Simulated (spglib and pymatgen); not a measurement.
```yaml
crystal:
  lattice:
    - [-4.52389, 4.63272, 4.79852]
    - [4.52389, -4.63272, 4.79852]
    - [4.52389, 4.63272, -4.79852]
  atoms:
    - { symbol: Lu, position: [0.43419, 0.23562, 0.19857] }
    - { symbol: Lu, position: [0.56581, 0.76438, 0.80143] }
    - { symbol: Lu, position: [0.03705, 0.23562, 0.80143] }
    - { symbol: Lu, position: [0.96295, 0.76438, 0.19857] }
    - { symbol: Lu, position: [0.18030, 0.28323, 0.46353] }
    - { symbol: Lu, position: [0.81970, 0.71677, 0.53647] }
    - { symbol: Lu, position: [0.81970, 0.28323, 0.10293] }
    - { symbol: Lu, position: [0.18030, 0.71677, 0.89707] }
    - { symbol: Lu, position: [0.32738, 0.63158, 0.30420] }
    - { symbol: Lu, position: [0.67262, 0.36842, 0.69580] }
    - { symbol: Lu, position: [0.32738, 0.02318, 0.69580] }
    - { symbol: Lu, position: [0.67262, 0.97682, 0.30420] }
    - { symbol: Ga, position: [0.50000, 0.50000, 0.00000] }
    - { symbol: Ga, position: [0.00000, 0.00000, 0.00000] }
    - { symbol: Ni, position: [0.34996, 0.00000, 0.34996] }
    - { symbol: Ni, position: [0.65004, 0.00000, 0.65004] }
    - { symbol: Ni, position: [0.12263, 0.62263, 0.50000] }
    - { symbol: Ni, position: [0.87737, 0.37737, 0.50000] }
```

Q: Compute the reciprocal basis b1, b2, b3 (a_i·b_j = 2π δ_ij).

A: rows in 1/Å:
```
0.0000  0.6781  0.6547
0.6944  0.0000  0.6547
0.6944  0.6781  0.0000
```

Zone volume 0.6166 Å⁻³.

Q: How many irreducible k-points remain of a Γ-centred 5×5×5 mesh, with time reversal?

A: 27 of 125.

Q: Give a standard band path and its points in this reciprocal basis.

A: One answer among several that fit: the path of Hinuma et al. (seekpath, lattice type oI1): Γ–X, X–F_2, Σ_0–Γ, Γ–Y_0, U_0–X, Γ–R, R–W, W–S, S–Γ, Γ–T, T–W.

```
point       k1       k2       k3
-----  -------  -------  -------
Γ       0.0000   0.0000   0.0000
X       0.5000   0.5000  -0.5000
F_2     0.4722   0.5278  -0.4722
Σ_0    -0.4722   0.4722   0.4722
Y_0     0.4830  -0.4830   0.4830
U_0     0.5170   0.4830  -0.4830
R       0.0000   0.5000   0.0000
W       0.2500   0.2500   0.2500
S       0.5000   0.0000   0.0000
T       0.0000   0.0000   0.5000
```

The structure is the DFT-relaxed one (GGA, GGA+U or r2SCAN) of Materials Project entry mp-1105906. By spglib and pymatgen, symprec 0.01 Å.
